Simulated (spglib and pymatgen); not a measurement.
Space group Pnma (No. 62); a = 8.1273 Å, b = 5.0652 Å, c = 7.3257 Å, α = β = γ = 90.00°

```json
[
 {"atom": "Ce", "site": "4c", "symmetry": ".m.", "x": "0.0034", "y": "0.2500", "z": "0.7031"},
 {"atom": "Bi", "site": "4c", "symmetry": ".m.", "x": "0.1838", "y": "0.2500", "z": "0.1066"},
 {"atom": "Rh", "site": "4c", "symmetry": ".m.", "x": "0.2148", "y": "0.2500", "z": "0.4880"}
]
```

The cell is strained by +3 % along [100]; perpendicular directions and fractional coordinates are kept.

**Question.** Which space group has the crystal after this change?

**Answer.** Orthorhombic, point group mmm (order 8, from 8), Pearson symbol oP12. Geometry alone; nothing is said of energy. Sites in one of the equivalent settings:

Space group Pnma (No. 62); a = 8.3711 Å, b = 5.0652 Å, c = 7.3257 Å, α = β = γ = 90.00°

```csv
atom,site,symmetry,x,y,z
Ce,4c,.m.,0.0034,0.2500,0.7031
Bi,4c,.m.,0.1838,0.2500,0.1066
Rh,4c,.m.,0.2148,0.2500,0.4880
```

Structure: Materials Project mp-1213954, relaxed with DFT. Worked out with spglib and pymatgen to 0.01 Å.
